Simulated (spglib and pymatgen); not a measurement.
```cif
data_Mg8S32Tm16
_chemical_formula_sum 'Tm16 Mg8 S32'
_space_group_name_H-M_alt 'Fd-3m :1'
_space_group_IT_number 227
_space_group_name_Hall 'F 4d 2 3 -1d'
_cell_length_a 11.00617
_cell_length_b 11.00617
_cell_length_c 11.00617
_cell_angle_alpha 90.000
_cell_angle_beta 90.000
_cell_angle_gamma 90.000
loop_
_atom_site_label
_atom_site_type_symbol
_atom_site_symmetry_multiplicity
_atom_site_Wyckoff_symbol
_atom_site_fract_x
_atom_site_fract_y
_atom_site_fract_z
_atom_site_occupancy
Tm1 Tm 16 d 0.62500 0.62500 0.62500 1
Mg1 Mg 8 a 0.00000 0.00000 0.00000 1
S1 S 32 e 0.38046 0.38046 0.38046 1
```

Problem. Which lines does a powder of this crystal give with Cu Kα radiation (λ = 1.54184 Å)?

Solution. Simulated powder pattern, Cu Kα, λ = 1.54184 Å (kinematic, ideal powder, no thermal factors, no anomalous dispersion; the 30 strongest lines at most, above 1 %, up to 2θ = 90°):

```csv
2θ (°),d (Å),I/Imax (%),hkl
13.94,6.354,100,(111)
22.85,3.891,1.5,(220)
26.87,3.318,93,(311)
28.08,3.177,33,(222)
32.54,2.752,83,(400)
35.55,2.525,26,(331)
42.69,2.118,41,(511)+(333)
46.69,1.946,73,(440)
48.96,1.860,27,(531)
54.69,1.678,13,(533)
55.37,1.659,19,(622)
58.06,1.589,20,(444)
60.03,1.541,15,(551)+(711)
65.10,1.433,23,(731)+(553)
68.16,1.376,12,(800)
69.97,1.345,3.0,(733)
74.69,1.271,13,(751)+(555)
75.27,1.262,7.8,(662)
77.58,1.231,26,(840)
79.31,1.208,9.6,(753)+(911)
83.85,1.154,9.4,(931)
86.67,1.123,25,(844)
88.36,1.106,7.1,(933)+(755)
```

The structure is the DFT-relaxed one (GGA, GGA+U or r2SCAN) of Materials Project entry mp-1232279. Analysis: spglib and pymatgen, 0.01 Å.
